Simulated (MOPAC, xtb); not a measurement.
Approach curve of the dimer C6F6 ··· CH3Br (SMILES Fc1c(F)c(F)c(F)c(F)c1F and CBr). Monomers: optimised at B3LYP-D3(BJ) (def2-TZVP), held rigid. Orientation: lowest of the rigid-body minima from ten starts at GFN2-xTB. The monomers approach along the line of their centres of mass (distance R); nothing else relaxes. The table gives interaction energies.

```json
[
 {"R / Å": "2.89", "A": "5.96", "B": "3.01", "C": "3.96"},
 {"R / Å": "3.07", "A": "3.51", "B": "-1.46", "C": "0.18"},
 {"R / Å": "3.28", "A": "1.56", "B": "-3.69", "C": "-1.73"},
 {"R / Å": "3.51", "A": "0.33", "B": "-4.30", "C": "-2.36"},
 {"R / Å": "3.69", "A": "-0.19", "B": "-4.22", "C": "-2.40"},
 {"R / Å": "3.91", "A": "-0.53", "B": "-3.90", "C": "-2.24"},
 {"R / Å": "4.21", "A": "-0.68", "B": "-3.37", "C": "-1.89"},
 {"R / Å": "4.51", "A": "-0.67", "B": "-2.78", "C": "-1.55"},
 {"R / Å": "5.02", "A": "-0.53", "B": "-1.82", "C": "-1.06"},
 {"R / Å": "5.71", "A": "-0.35", "B": "-0.96", "C": "-0.61"},
 {"R / Å": "6.75", "A": "-0.19", "B": "-0.40", "C": "-0.28"},
 {"R / Å": "8.04", "A": "-0.09", "B": "-0.16", "C": "-0.12"}
]
```

Energies in kcal/mol.

Task: Which curve belongs to which method? The methods are GFN1-xTB (xtb); PM3, restricted, heats of formation in MOPAC; PM7, restricted, heats of formation (MOPAC 23.2.5).

Result: A is PM3; B is PM7; C is GFN1-xTB.
